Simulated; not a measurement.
# O on Li(100): change of the work function, part 3 of 6

How does O on the bridge site change the work function of Li(100) as the layer fills?

Plane-wave DFT, PBE, built-in PAW (the session's first sound run).

So far, work function, upper face (eV): step 2 (the clean slab) 2.94; step 3 (46 atoms, coverage 0.111 ML, cell 3x3) 2.93.

**4. Adsorbate added, k-mesh 5×5×1, coverage 0.25 ML**

System of this step: Li20O (O/Li(100)). The cell holds 21 atoms: 20 Li and 1 O. Cell: a = 6.980 Å, b = 6.980 Å, c = 25.582 Å, α = 90.0°, β = 90.0°, γ = 90.0°. Vacuum lies along c.

Another coverage, to see how the dipoles act on each other as their distance changes.

Input file input.yaml:

```yaml
crystal:
  lattice:
    - [6.98, 0.0, 0.0]
    - [0.0, 6.98, 0.0]
    - [0.0, 0.0, 25.5821565616]
  atoms:
    - { symbol: Li, position: [0.0, 0.0, 0.3518077133] }
    - { symbol: Li, position: [0.25, 0.25, 0.4200193199] }
    - { symbol: Li, position: [0.0, 0.0, 0.4832897696] }
    - { symbol: Li, position: [0.25, 0.25, 0.5465805841] }
    - { symbol: Li, position: [0.0, 0.0, 0.615056377] }
    - { symbol: Li, position: [0.0, 0.5, 0.3518077133] }
    - { symbol: Li, position: [0.25, 0.75, 0.4200193199] }
    - { symbol: Li, position: [0.0, 0.5, 0.4832897696] }
    - { symbol: Li, position: [0.25, 0.75, 0.5465805841] }
    - { symbol: Li, position: [0.0, 0.5, 0.615056377] }
    - { symbol: Li, position: [0.5, 0.0, 0.3518077133] }
    - { symbol: Li, position: [0.75, 0.25, 0.4200193199] }
    - { symbol: Li, position: [0.5, 0.0, 0.4832897696] }
    - { symbol: Li, position: [0.75, 0.25, 0.5465805841] }
    - { symbol: Li, position: [0.5, 0.0, 0.615056377] }
    - { symbol: Li, position: [0.5, 0.5, 0.3518077133] }
    - { symbol: Li, position: [0.75, 0.75, 0.4200193199] }
    - { symbol: Li, position: [0.5, 0.5, 0.4832897696] }
    - { symbol: Li, position: [0.75, 0.75, 0.5465805841] }
    - { symbol: Li, position: [0.5, 0.5, 0.615056377] }
    - { symbol: O, position: [0.25, 0.0, 0.6481922867] }
kpoints:
  mp_grid: { grid: [5, 5, 1] }
hamiltonian:
  xc: pbe
scf:
  occupations: { method: fermi_dirac, width: 0.1 }
  convergence: { dr2_threshold: 1.0e-08 }
efield:
  axis: 3
  dipole_correction: true
  ramp_position: 0.97
  ramp_width: 0.06
relax:
  f_tol: 0.02
  max_steps: 60
  constraints: [{ sites: [0, 1, 5, 6, 10, 11, 15, 16] }]
output:
  bader: true
  dos: { projected: true, e_range: [-8, 4] }
  write_potential: true
  write_density: true
  volumetric_format: npy
  elf: true
```

On the command line:

```bash
$ dft run input.yaml --threads 4 --pin off --max-ram 6144MiB --backend cpu --events-out ev --progress --plain --runs-dir out
```

Numbers of over 12 decimals in the logs are rounded to 6 here.

The program printed:

```text
[...]
Crystal: 21 atoms, lattice volume = 1246.373 Å³
Basis set: ecut = 420 eV, 24353 PW (Γ), exchange–correlation on 96×96×360 points (8 copies of the dense FFT grid, shifted against one another)
Bands: 54, of which v1, the nominal top of the filled ones, is band 33 counted from 1 (32 counted from 0)
Symmetry: 4 space group operations
[...]
k-points: 9 of 25
[...]
SCF iter   1: F=—  HF=-4658.258549 eV  |F-HF|=—  |Δ(HF+E_count)|=         —  Δρ=2.42e-3  dr2=1.51e-1  ethr=1.77e-3  p=-0.348 e·Å  D=-5.05e-2 V/Å  ΔV_dip=1.29 eV  dr2_dipole=5.06e-2  V_vac-E_F(+/−)=4.14/2.85 eV  ⟨swp⟩=13.6  Hψ=3276  notcnv=0  defer=10
[...]
SCF iter   8: F=-4658.249549 eV  HF=-4658.249549 eV  |F-HF|=1.93e-9  |Δ(HF+E_count)|=   3.68e-8  Δρ=3.18e-7  dr2=1.85e-9  ethr=1.52e-11  p=-0.294 e·Å  D=-4.27e-2 V/Å  ΔV_dip=1.09 eV  dr2_dipole=6.45e-12  V_vac-E_F(+/−)=4.05/2.96 eV  ⟨swp⟩=19.6  Hψ=2695  notcnv=0
SCF 1 converged in 8 iterations: F = -4658.249549 eV  dr2 = 1.85e-9
[...]
relax step   1: F+E_penalty+E_count = -4658.24954876 eV  Δ(F+E_penalty+E_count) = +0.000e0 eV  max|allowed force component| = 2.093e0 eV/Å  Δτ_max = 0.0000 Å  (8 SCF iters, accepted)
[...]
SCF iter   8: F=-4658.793193 eV  HF=-4658.793193 eV  |F-HF|=4.25e-9  |Δ(HF+E_count)|=   2.92e-8  Δρ=3.91e-7  dr2=2.03e-9  ethr=1.52e-11  p=-0.197 e·Å  D=-2.86e-2 V/Å  ΔV_dip=0.73 eV  dr2_dipole=5.63e-11  V_vac-E_F(+/−)=3.67/2.94 eV  ⟨swp⟩=15.6  Hψ=2606  notcnv=0
SCF 2 converged in 8 iterations: F = -4658.793193 eV  dr2 = 2.03e-9
relax step   2: F+E_penalty+E_count = -4658.79319287 eV  Δ(F+E_penalty+E_count) = -5.436e-1 eV  max|allowed force component| = 1.728e0 eV/Å  Δτ_max = 0.1980 Å  (8 SCF iters, accepted)
[...]
SCF iter   8: F=-4659.243567 eV  HF=-4659.243567 eV  |F-HF|=4.64e-9  |Δ(HF+E_count)|=   4.49e-8  Δρ=3.89e-7  dr2=2.53e-9  ethr=1.52e-11  p=-0.116 e·Å  D=-1.69e-2 V/Å  ΔV_dip=0.43 eV  dr2_dipole=8.94e-11  V_vac-E_F(+/−)=3.36/2.93 eV  ⟨swp⟩=15.1  Hψ=2639  notcnv=0
SCF 3 converged in 8 iterations: F = -4659.243567 eV  dr2 = 2.53e-9
relax step   3: F+E_penalty+E_count = -4659.24356718 eV  Δ(F+E_penalty+E_count) = -4.504e-1 eV  max|allowed force component| = 1.383e0 eV/Å  Δτ_max = 0.1949 Å  (8 SCF iters, accepted)
[...]
relax step   4: F+E_penalty+E_count = -4659.66239402 eV  Δ(F+E_penalty+E_count) = -4.188e-1 eV  max|allowed force component| = 1.457e0 eV/Å  Δτ_max = 0.1949 Å  (8 SCF iters, accepted)
[...]
relax step   5: F+E_penalty+E_count = -4660.13965314 eV  Δ(F+E_penalty+E_count) = -4.773e-1 eV  max|allowed force component| = 1.469e0 eV/Å  Δτ_max = 0.1956 Å  (8 SCF iters, accepted)
[...]
relax step   6: F+E_penalty+E_count = -4660.53597115 eV  Δ(F+E_penalty+E_count) = -3.963e-1 eV  max|allowed force component| = 8.475e-1 eV/Å  Δτ_max = 0.1949 Å  (8 SCF iters, accepted)
[...]
relax step   7: F+E_penalty+E_count = -4660.64638179 eV  Δ(F+E_penalty+E_count) = -1.104e-1 eV  max|allowed force component| = 3.169e-1 eV/Å  Δτ_max = 0.1936 Å  (8 SCF iters, accepted)
[...]
relax step   8: F+E_penalty+E_count = -4660.67530639 eV  Δ(F+E_penalty+E_count) = -2.892e-2 eV  max|allowed force component| = 2.010e-2 eV/Å  Δτ_max = 0.0830 Å  (8 SCF iters, accepted)
SCF iter   1: F=—  HF=-4660.677574 eV  |F-HF|=—  |Δ(HF+E_count)|=         —  Δρ=2.73e-4  dr2=7.89e-3  ethr=1.30e-4  p=0.059 e·Å  D=8.55e-3 V/Å  ΔV_dip=-0.22 eV  dr2_dipole=1.54e-3  V_vac-E_F(+/−)=2.74/2.96 eV  ⟨swp⟩=2.0  Hψ=921  notcnv=0  defer=15
[...]
SCF iter   7: F=-4660.676411 eV  HF=-4660.676411 eV  |F-HF|=4.48e-9  |Δ(HF+E_count)|=   2.89e-8  Δρ=4.29e-7  dr2=2.48e-9  ethr=1.52e-11  p=0.059 e·Å  D=8.62e-3 V/Å  ΔV_dip=-0.22 eV  dr2_dipole=2.36e-11  V_vac-E_F(+/−)=2.73/2.95 eV  ⟨swp⟩=10.8  Hψ=2479  notcnv=0
SCF 9 converged in 7 iterations: F = -4660.676411 eV  dr2 = 2.48e-9
relax step   9: F+E_penalty+E_count = -4660.67641056 eV  Δ(F+E_penalty+E_count) = -1.104e-3 eV  max|allowed force component| = 1.656e-2 eV/Å  Δτ_max = 0.0262 Å  (7 SCF iters, accepted)
[...]
WARN: The output density's exchange-correlation potential varies sharply where the density is thin. Do not read a vacuum level from v_tot or v_xc, or from such a field of the output density. On a cell that repeats whose density bears no net charge and no dipole along the vacuum's axis use v_es (v_loc + v_h of the components); under efield.dipole_correction with no amplitude use v_es + v_field, which holds any externa [...]
SCF converged after 7 iterations
Free energy (F): -4660.676411 eV
[...]
Internal energy: -4660.372489 eV  (E = F + TS)
E sigma→0 (E₀):  -4660.524450 eV
Entropy (-TS):   -0.303922 eV (-14.472 meV/atom)
Fermi energy:    -1.433941 eV
Dipole field:    D = 0.008615 V/Å  (p = 0.059337 e·Å, saw-weighted, corrected)
Work function:   Φ+ = 2.7337 eV   Φ− = 2.9541 eV
[...]
--- Forces (eV/Å), atoms counted from 1 ---
  atom   1  Li     0.00777661     0.00000000    -0.02591617
  atom   2  Li     0.00000000     0.00534870    -0.04546411
  atom   3  Li    -0.00560895     0.00000000    -0.00215416
  atom   4  Li     0.00000000     0.00216686     0.00363938
  atom   5  Li    -0.00439009     0.00000000     0.00110633
  atom   6  Li     0.00226537     0.00000000    -0.00635771
  atom   7  Li     0.00000000    -0.00534870    -0.04546411
  atom   8  Li     0.00360175     0.00000000    -0.00242328
  atom   9  Li     0.00000000    -0.00216686     0.00363938
  atom  10  Li     0.00094715     0.00000000     0.00010686
  atom  11  Li    -0.00777661     0.00000000    -0.02591617
  atom  12  Li     0.00000000     0.09653379     0.08206631
  atom  13  Li     0.00560895     0.00000000    -0.00215416
  atom  14  Li     0.00000000    -0.00269338     0.00368687
  atom  15  Li     0.00439009     0.00000000     0.00110633
  atom  16  Li    -0.00226537     0.00000000    -0.00635771
  atom  17  Li     0.00000000    -0.09653379     0.08206631
  atom  18  Li    -0.00360175     0.00000000    -0.00242328
  atom  19  Li     0.00000000     0.00269338     0.00368687
  atom  20  Li    -0.00094715     0.00000000     0.00010686
  atom  21  O      0.00000000     0.00000000    -0.01655566
  max |Σ_I F_I| component: 2.50e-5 eV/Å
--- Band table (eV; the first three rows and the last of 9) ---
  k-point 0: bands = [... 29 lower, -2.3077, -2.2183, -1.6013, -1.4283, -1.4022, -1.3901, -1.2999, -0.9502, ... 17 higher]
  k-point 1: bands = [... 29 lower, -2.2250, -2.1281, -1.4145, -1.3644, -1.3621, -1.2367, -1.1842, -1.1356, ... 17 higher]
  k-point 2: bands = [... 29 lower, -1.9887, -1.9334, -1.7631, -1.6097, -1.5499, -1.1214, -1.0749, -0.9496, ... 17 higher]
  k-point 8: bands = [... 29 lower, -2.5382, -2.4575, -1.9205, -1.8098, -1.3740, -1.1837, -0.6041, -0.5249, ... 17 higher]
--- Relaxed structure (9 steps of the walk, 9 accepted, 0 SCFs on fresh bases) ---
  F+E_penalty+E_count = -4660.67641056 eV   max|allowed force component| = 1.656e-2 eV/Å
  atoms:
    - { symbol: Li, position: [0.0, 0.0, 0.351808] }
    - { symbol: Li, position: [0.25, 0.25, 0.420019] }
    - { symbol: Li, position: [0.00466633, 0.0, 0.480797] }
    - { symbol: Li, position: [0.25, 0.208166, 0.558918] }
    - { symbol: Li, position: [0.00972957, 0.0, 0.620364] }
    - { symbol: Li, position: [0.0, 0.5, 0.351808] }
    - { symbol: Li, position: [0.25, 0.75, 0.420019] }
    - { symbol: Li, position: [0.022012, 0.5, 0.489743] }
    - { symbol: Li, position: [0.25, 0.791834, 0.558918] }
    - { symbol: Li, position: [-0.025184, 0.5, 0.612388] }
    - { symbol: Li, position: [0.5, 0.0, 0.351808] }
    - { symbol: Li, position: [0.75, 0.25, 0.420019] }
    - { symbol: Li, position: [0.495334, 0.0, 0.480797] }
    - { symbol: Li, position: [0.75, 0.243285, 0.544135] }
    - { symbol: Li, position: [0.490270, 0.0, 0.620364] }
    - { symbol: Li, position: [0.5, 0.5, 0.351808] }
    - { symbol: Li, position: [0.75, 0.75, 0.420019] }
    - { symbol: Li, position: [0.477988, 0.5, 0.489743] }
    - { symbol: Li, position: [0.75, 0.756715, 0.544135] }
    - { symbol: Li, position: [0.525184, 0.5, 0.612388] }
    - { symbol: O, position: [0.25, 0.0, 0.599460] }
--- Bader charges: 21 sites ---
  site symbol  charge [e]  shift [e] shared [e]
     0     Li      0.7688     0.0032     0.0012
     1     Li      0.7762     0.0004    -0.0155
     2     Li      0.7888     0.0004     0.1779
     3     Li      0.8146     0.0004     0.6118
     4     Li      0.8246     0.0002     0.6475
     5     Li      0.7653     0.0030    -0.0135
     6     Li      0.7762     0.0004    -0.0155
     7     Li      0.7954     0.0004     0.0793
     8     Li      0.8146     0.0004     0.6118
     9     Li      0.7345     0.0002    -0.2199
    10     Li      0.7688     0.0032     0.0013
    11     Li      0.7784     0.0004     0.0130
    12     Li      0.7888     0.0004     0.1779
    13     Li      0.7461     0.0002    -0.3441
    14     Li      0.8246     0.0002     0.6475
    15     Li      0.7653     0.0030    -0.0135
    16     Li      0.7784     0.0004     0.0130
    17     Li      0.7954     0.0004     0.0793
    18     Li      0.7461     0.0002    -0.3441
    19     Li      0.7346     0.0002    -0.2199
    20      O     -1.8754     0.0027    -1.8754
  maxima off the nuclei: 14, with 13.7101 electrons
[...]
charge, to which what the maxima have on the atom's side is counted
  estimated error of the sums over rays = 6.8e-4 e
```

Elapsed: 2.5 min, on 4 threads of Intel Xeon 6975P-C (Granite Rapids), shared host; peak memory 2.2 GiB.

The steps of the relaxation:

```
step  energy less that of the first step (eV)  largest force component (eV/Å)
   1                                   0.0000                          2.0931
   2                                  -0.5436                          1.7285
   3                                  -0.9940                          1.3834
   4                                  -1.4128                          1.4570
   5                                  -1.8901                          1.4690
   6                                  -2.2864                          0.8475
   7                                  -2.3968                          0.3169
   8                                  -2.4258                          0.0201
   9                                  -2.4269                          0.0166
```

Forces are held to the 4 operations that the run works with; a distortion that breaks them can't arise in this run.

The atoms that moved most (Å):

```
atom      dx      dy      dz  length
 O21   0.000   0.000  -1.247   1.247
 Li9   0.000   0.292   0.316   0.430
 Li4   0.000  -0.292   0.316   0.430
Li18  -0.154   0.000   0.165   0.226
 Li8   0.154   0.000   0.165   0.226
Li10  -0.176   0.000  -0.068   0.189
Li20   0.176   0.000  -0.068   0.189
 Li5   0.068   0.000   0.136   0.152
```

The relaxed structure:

```xyz
21
Lattice="6.9800 0.0000 0.0000 0.0000 6.9800 0.0000 0.0000 0.0000 25.5822" Properties=species:S:1:pos:R:3
Li    0.0000    0.0000    9.0000
Li    1.7450    1.7450   10.7450
Li    0.0326    0.0000   12.2998
Li    1.7450    1.4530   14.2983
Li    0.0679    0.0000   15.8702
Li    0.0000    3.4900    9.0000
Li    1.7450    5.2350   10.7450
Li    0.1536    3.4900   12.5287
Li    1.7450    5.5270   14.2983
Li   -0.1758    3.4900   15.6662
Li    3.4900    0.0000    9.0000
Li    5.2350    1.7450   10.7450
Li    3.4574    0.0000   12.2998
Li    5.2350    1.6981   13.9201
Li    3.4221    0.0000   15.8702
Li    3.4900    3.4900    9.0000
Li    5.2350    5.2350   10.7450
Li    3.3364    3.4900   12.5287
Li    5.2350    5.2819   13.9201
Li    3.6658    3.4900   15.6662
O     1.7450    0.0000   15.3355
```

Numbers from this step:

```yaml
energy_at_zero_smearing: -4660.5244 eV
work_function_upper_face: 2.734 eV
work_function_lower_face: 2.954 eV
dipole_along_the_normal: 0.05934 e·Å
step_between_the_vacuum_levels: -0.2204 eV
```

The density of states has structure finer than the step of the table below, so its rows give means over 0.25 eV, whole bins alone (the curve runs from -8 to 1.98 eV). Peaks (eV: height): -3.430: 23.7, -3.220: 30.3, -0.690: 17.3, -0.180: 23.7, 0.060: 22.6, 0.810: 27.5, 1.320: 17.2.

Density of states against energy, zero at the Fermi level; means over each step:

```
energy (eV)  density of states (states/eV a cell)
      -3.75                                     0
      -3.50                                  7.59
      -3.25                                  16.1
      -3.00                                  1.94
      -2.75                                  4.24
      -2.50                                  1.28
      -2.25                                  6.79
      -2.00                                  4.74
      -1.75                                  4.06
      -1.50                                  7.84
      -1.25                                  4.48
      -1.00                                  8.08
      -0.75                                  11.3
      -0.50                                  4.73
      -0.25                                  9.39
       0.00                                  10.3
       0.25                                  11.7
       0.50                                  11.5
       0.75                                  12.0
       1.00                                  9.54
       1.25                                  10.5
       1.50                                  10.3
       1.75                                  5.76
```

Projected DOS per atom over height of the atomic layer and energy from the Fermi level. Layers: Li4 Li4 Li4 Li4 Li2O Li2 from below.

Values in states/eV, 22 rows by 6 columns, each cell a mean:
```
0.07 0.07 0.09 0.06 0.06 0.18
0.11 0.14 0.15 0.14 0.12 0.22
0.22 0.17 0.12 0.22 0.27 0.27
0.33 0.38 0.32 0.29 0.40 0.27
0.40 0.29 0.27 0.30 0.31 0.35
0.42 0.25 0.30 0.28 0.27 0.26
0.45 0.35 0.39 0.32 0.34 0.22
0.31 0.34 0.31 0.28 0.25 0.13
0.19 0.26 0.19 0.21 0.20 0.06
0.19 0.31 0.23 0.19 0.21 0.05
0.11 0.27 0.20 0.06 0.38 0.02
0.02 0.07 0.18 0.24 2.96 0.11
0.00 0.00 0.02 0.02 0.46 0.06
0.00 0.00 0.00 0.00 0.00 0.00
0.00 0.00 0.00 0.00 0.00 0.00
0.00 0.00 0.00 0.00 0.00 0.00
0.00 0.00 0.00 0.00 0.00 0.00
0.00 0.00 0.00 0.00 0.00 0.00
0.00 0.00 0.00 0.00 0.00 0.00
0.00 0.00 0.00 0.00 0.00 0.00
0.00 0.00 0.00 0.00 0.00 0.00
0.00 0.00 0.00 0.00 0.00 0.00
```
Columns: height of the atomic layer (Å) from 9 to 15.9 (not evenly spaced); rows upwards: energy from the Fermi level (eV) from -7.96 to 1.95.

ELF in the ca plane at fractional y = 0.000, with atoms of Li and O within 0.2 Å of it. It is the smooth field of the valence electrons, not physical close to the nuclei.

Values in units of 1e-1, 10 rows by 16 columns, each cell a mean:
```
1.2 1.3 4.3 4.1 3.3 4.1 2.0 4.1 1.9 3.7 1.2 1.1 0.3 0.0 0.0 0.0
2.4 3.8 3.9 6.4 5.8 4.1 6.0 6.8 6.2 4.7 5.9 2.8 0.5 0.1 0.0 0.0
3.0 6.5 7.5 6.9 6.5 7.2 7.4 7.3 8.4 8.5 7.3 3.4 0.6 0.1 0.0 0.0
2.1 2.2 2.0 5.9 5.2 2.2 4.7 6.3 4.4 2.4 4.6 2.4 0.4 0.0 0.0 0.0
1.0 2.0 6.5 3.7 2.8 6.6 1.7 3.1 2.3 5.8 0.5 0.7 0.2 0.0 0.0 0.0
1.4 1.3 4.3 4.2 3.3 5.0 1.1 1.9 2.5 3.7 0.2 0.2 0.1 0.0 0.0 0.0
3.2 4.2 4.1 6.8 6.1 3.1 2.2 4.2 7.6 5.5 1.7 0.2 0.0 0.0 0.0 0.0
3.8 7.1 7.8 7.2 6.8 6.5 3.1 5.0 6.3 7.1 2.3 0.2 0.0 0.0 0.0 0.0
2.6 2.5 2.1 6.2 5.3 1.6 1.6 3.4 6.5 3.6 1.1 0.2 0.0 0.0 0.0 0.0
1.1 2.0 6.4 3.8 2.9 7.2 1.5 1.8 2.5 5.8 0.1 0.2 0.1 0.0 0.0 0.0
```
Columns run along c (16.0 Å, from fractional 0.27 to 0.89 of the cell), rows up along a (7.0 Å). Atoms in or near the plane, at fractional coordinates: Li at (0.35, 0.00), Li at (0.48, 0.00), Li at (0.62, 0.01), Li at (0.35, 0.50), Li at (0.48, 0.50), Li at (0.62, 0.49), O at (0.60, 0.25).

Valence density in the ca plane at fractional y = 0.000, with atoms of Li and O within 0.2 Å of it. It is the smooth field of the valence electrons, not physical close to the nuclei.

Ten steps, logarithmic in the rise over the least value, from '0' (0.0 e/Å³) to '9' (7.8 e/Å³), each cell a mean:
```
00002786111112686100000267500000000000000000
00000232111111231111000122100000000000000000
00000011111111111111111110000000000000000000
00000001111111111111111110000000000000000000
00000001111111111111111110000000000000000000
00000001111111111111111110000000000000000000
00000011111111111111111110000000000000000000
00000232111111232110000122100000000000000000
00002786111112786100000278500000000000000000
00002897211113897100001489600000000000000000
00001564111111574100111367400000000000000000
00000111111111111000123443200000000000000000
00000001111111111001236775210000000000000000
00000011111111111001248996310000000000000000
00000011111111111001247996310000000000000000
00000011111111111001236775210000000000000000
00000111111111121000123443200000000000000000
00001564111111574100111367400000000000000000
00003897211113897200001489700000000000000000
```
Columns run along c (16.0 Å, from fractional 0.27 to 0.89 of the cell), rows up along a (7.0 Å). Atoms in or near the plane, at fractional coordinates: Li at (0.35, 0.00), Li at (0.48, 0.00), Li at (0.62, 0.01), Li at (0.35, 0.50), Li at (0.48, 0.50), Li at (0.62, 0.49), O at (0.60, 0.25).

Electrostatic potential energy in the ca plane at fractional y = 0.000, with atoms of Li and O within 0.2 Å of it. With pseudopotentials it is smooth inside the atoms' cores, unlike the true potential.

Ten even steps from '0' (-31 eV) to '9' (1 eV), each cell a mean:
```
99986102799996202799998621378999999999999999
99988656899998657899999876789999999999999999
99999888999999989999999998999999999999999999
99999999999999999999999999999999999999999999
99999999999999999999999999999999999999999999
99999999999999999999999999999999999999999999
99998888999999989999999998999999999999999999
99987546899998656899999866789999999999999999
99986102799996202799998610378999999999999999
99985001799986001689998500178999999999999999
99987324899997313799999731489999999999999999
99998778999998777899999877899999999999999999
99999999999999999999996238999999999999999999
99999999999999999999990004999999999999999999
99999999999999999999991004999999999999999999
99999999999999999999996238999999999999999999
99998778999998777899999877899999999999999999
99987314899997313799999721489999999999999999
99985001799985001689998500178999999999999999
```
Columns run along c (16.0 Å, from fractional 0.27 to 0.89 of the cell; values clipped at the 3rd and 97th percentile), rows up along a (7.0 Å). Atoms in or near the plane, at fractional coordinates: Li at (0.35, 0.00), Li at (0.48, 0.00), Li at (0.62, 0.01), Li at (0.35, 0.50), Li at (0.48, 0.50), Li at (0.62, 0.49), O at (0.60, 0.25).

The relaxation took 9 steps and lowered the energy by 2.4 eV; the largest force on the free atoms ends at 0.017 eV/Å.

By hand: a sheet of dipoles makes a step −p/(ε₀A) in the electron's potential. With e/ε₀ = 180.95 V·Å, p = 0.05934 e·Å and A = 48.72 Å², that is −180.95 × (0.05934) / 48.72 = -0.220 eV, and the two vacuum levels of the run differ by -0.220 eV.

The covered face has 2.73 eV, -0.20 eV against the clean one; the bare back face has moved by +0.02 eV, a measure of how thin the slab is. The added atoms end 0.5 Å under the highest substrate atom on average, so this is no overlayer any more.

[end of part 3 of 6]

[Logs are printed without paths, hosts, clocks, repeated set-up lines and the standing remarks that a program may print on its own settings, such as how far it seeks lower states.]

[Hosts, paths, dates, database ids (printed as entryN), source tags and the programs' standing remarks are cut or masked in the printed files.]

[Maps of the electrostatic potential energy from the program leave out the sawtooth potential of an applied field or a dipole correction, so their vacuum need not be flat; planar profiles and work functions include it.]

[The density of states shown here was stored with 400 of the rows of the run's finer table, so its peaks can read low, often by over a quarter, or be missed, and its means over a window can be off by a tenth or more.]
